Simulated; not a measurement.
Subject: the energy of configuration A over configuration B. The value is E(A) − E(B).

Cell A: a slab of composition HfSi2N4, 7 atoms, hexagonal cell of 3.04 Å (8.0 Å²), symmetry P-6m2, 7.0 Å thick under 16 Å of vacuum, in-plane vectors held at the given values, so it may be strained; planes from bottom to top: N | Si | N | Hf | N | Si | N; a model cell; spin state with PBE: run without spin, k-point mesh 11×11×1.
```
CELL_PARAMETERS angstrom
      3.04000     0.00000     0.00000
     -1.52000     2.63272     0.00000
      0.00000     0.00000    23.10000
ATOMIC_POSITIONS crystal
  Hf 0.00000 0.00000 0.50000
  N  0.33333 0.66667 0.55480
  N  0.33333 0.66667 0.44520
  Si 0.33333 0.66667 0.63067
  Si 0.33333 0.66667 0.36933
  N  0.66667 0.33333 0.65138
  N  0.66667 0.33333 0.34862
```

Cell B: a slab of composition HfSi2N4, 7 atoms, hexagonal cell of 3.04 Å (8.0 Å²), symmetry P-6m2, 7.0 Å thick under 16 Å of vacuum, in-plane vectors held at the given values, so it may be strained; planes from bottom to top: N | Si | N | Hf | N | Si | N; a model cell; spin state with PBE: run without spin, k-point mesh 11×11×1.
```
CELL_PARAMETERS angstrom
      3.04000     0.00000     0.00000
     -1.52000     2.63272     0.00000
      0.00000     0.00000    23.10000
ATOMIC_POSITIONS crystal
  Hf 0.00000 0.00000 0.50000
  N  0.33333 0.66667 0.55424
  N  0.33333 0.66667 0.44576
  Si 0.33333 0.66667 0.62977
  Si 0.33333 0.66667 0.37023
  N  0.00000 0.00000 0.65045
  N  0.00000 0.00000 0.34955
```

Computed with an electronic-structure code (plane waves, PAW), the program's default PAW set, cutoff 420 eV, 500 eV for r2SCAN. The structures are at rest with PBE, within the held lattices; other levels are single points on them. HSE06 runs on coarser k-point meshes, mended by the PBE difference between the two meshes. Neutral cells; Fermi-Dirac smearing of at most 0.05 eV in the solids, energies taken to zero width. The lattices are those relaxed with PBE or held as stated, so at other levels the solids can be strained, which adds to the spread. A dispersion term (D3(BJ), or D4 for r2SCAN) was computed beside these levels and is taken off wherever the name lacks it. No zero-point or thermal terms. The structures are the rest points that the relaxations reached, not proven lowest. The runs are scalar-relativistic, without spin-orbit coupling. No correction for cell size. Cell A has symmetry P-6m2 and got no random move, so less symmetric positions, which may lie lower, weren't tried. Cell B has symmetry P-6m2 and got no random move, so less symmetric positions, which may lie lower, weren't tried.

### Question
Estimate the value that r2SCAN returns for this input.

### Answer
-0.01 eV for A less B, too close to call.

### Question
What do the other levels give, and how wide is the spread?

### Answer
| Functional | value (eV) | less r2SCAN |
|---|---|---|
| PBE | -0.04 | -0.03 |
| HSE06 | 0.00 | 0.01 |

The levels span only 0.04 eV, too little to tell them apart.

The program is a code for electronic structure.
